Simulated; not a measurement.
Unnamed-code run on Tl5Se2I (I4/mcm, 16 atoms in the cell): self-consistent single point.

Method of the run: PBEsol, default PAW files made with PBE (plane waves; the unnamed code).

```
Tl5Se2I
1.0
   -4.45900     4.45900     7.02195
    4.45900    -4.45900     7.02195
    4.45900     4.45900    -7.02195
Tl Se I
10 4 2
Cartesian
  3.17490   1.28410   1.92626
  1.28410   3.17490   5.09569
  3.17490  -1.28410   8.94821
  1.28410   5.74310  -1.92626
  1.28410   3.17490   8.94821
  3.17490   1.28410  -1.92626
  1.28410   5.74310   1.92626
  3.17490  -1.28410   5.09569
  0.00000   0.00000   0.00000
  0.00000   0.00000   7.02195
 -1.44917   3.00982   7.02195
  5.90817   1.44917   0.00000
  1.44917   3.00982   0.00000
  3.00983   1.44917   7.02195
  0.00000   0.00000   3.51097
  0.00000   0.00000  10.53292
```

Reference input (self-consistent single point, DFT, PBEsol, plane waves, default PAW files made with PBE): basis.ecutwfc = 420 eV; kpoints.mp_grid.grid = 3 3 3; hamiltonian.xc = pbesol; hamiltonian.pseudopotentials = {kind: paw} (the program's default PAW files); scf.occupations.method = fixed. This run's input differs from it in these lines:

Input for the unnamed code:
```diff
@@ -23,3 +23,3 @@
 basis:
-  ecutwfc: 420.0 eV
+  ecutwfc: 335.0 eV
 kpoints:
```

Output, abridged:

```
SCF iter   1: F=—  HF=-149523.928349 eV  |F-HF|=—  |Δ(HF+E_count)|=         —  Δρ=4.07e-3  dr2=2.17e-1  ethr=1.77e-3  ⟨swp⟩=5.0  Hψ=2517  notcnv=0  defer=118
all-band conjugate gradients solve this SCF's bands
preconditioner: auto → Resta (q_TF=auto, 2.350 Å⁻¹)
SCF iter   2: F=—  HF=-149523.862041 eV  |F-HF|=—  |Δ(HF+E_count)|=   6.63e-2  Δρ=1.38e-3  dr2=1.51e-2  ethr=9.50e-5  ⟨swp⟩=2.0  Hψ=1451  notcnv=0  defer=126
   [... lines left out ...]
SCF iter   4: F=—  HF=-149523.859439 eV  |F-HF|=—  |Δ(HF+E_count)|=   2.14e-4  Δρ=2.17e-4  dr2=2.46e-4  ethr=1.34e-6  ⟨swp⟩=2.0  Hψ=893  notcnv=0  defer=126
SCF iter   5: F=—  HF=-149523.859598 eV  |F-HF|=—  |Δ(HF+E_count)|=   1.59e-4  Δρ=3.76e-5  dr2=8.65e-6  ethr=1.08e-7  ⟨swp⟩=2.0  Hψ=884  notcnv=0  defer=116
SCF iter   6: F=—  HF=-149523.859503 eV  |F-HF|=—  |Δ(HF+E_count)|=   9.49e-5  Δρ=9.16e-6  dr2=8.76e-7  ethr=3.79e-9  ⟨swp⟩=2.0  Hψ=1400  notcnv=0  defer=115
SCF iter   7: F=-149523.859504 eV  HF=-149523.859503 eV  |F-HF|=3.30e-8  |Δ(HF+E_count)|=   5.20e-7  Δρ=3.07e-6  dr2=8.08e-8  ethr=4.39e-11  ⟨swp⟩=13.5  Hψ=4864  notcnv=0
SCF 1 converged in 7 iterations: F = -149523.859504 eV  dr2 = 8.08e-8
Free energy (F): -149523.859504 eV
Internal energy: -149523.859504 eV  (E = F + TS)
E sigma→0 (E₀):  -149523.859504 eV
Fermi energy:    6.540628 eV
--- Forces (eV/Å), atoms counted from 1 ---
  atom   1  Tl    -0.00891393     0.00891393    -0.21775045
  atom   2  Tl     0.00891393    -0.00891393     0.21775045
  atom   3  Tl    -0.00891393    -0.00891393    -0.21775045
  atom   4  Tl     0.00891393     0.00891393     0.21775045
  atom   5  Tl     0.00891393    -0.00891393    -0.21775045
  atom   6  Tl    -0.00891393     0.00891393     0.21775045
  atom   7  Tl     0.00891393     0.00891393    -0.21775045
  atom   8  Tl    -0.00891393    -0.00891393     0.21775045
  atom   9  Tl     0.00000000     0.00000000     0.00000000
   [... lines left out ...]
  atom  16  I      0.00000000    -0.00000000     0.00000000
--- Stress (GPa, compression-positive) ---
       -2.651820      -0.000000      -0.000000
       -0.000000      -2.651820      -0.000000
        0.000000       0.000000      -2.355193
  P = ⅓ Tr σ = -2.5529 GPa (-25.529 kbar)
  The stress holds the Pulay correction. Without it, at fixed plane waves, as pw.x and ABINIT print it: P = -2.9033 GPa
```

The run converged in 7 iterations. Against the reference run the free energy rises by 4.7 meV/atom, the pressure moves little (-2.56 to -2.55 GPa), the largest force moves little (0.219 to 0.218 eV/Å) and the gap on the mesh stays at 0.705 eV.

The starting cell comes from a database of computed structures (which also holds hypothetical and non-ambient phases and stackings), without a prior relaxation at this level. Its lattice was rescaled by a random factor within 2.5 % of one. Spin-orbit coupling is off. The unnamed code's pressure includes its estimate of the finite-basis (Pulay) stress. The cutoff lies below the one recommended for these files.
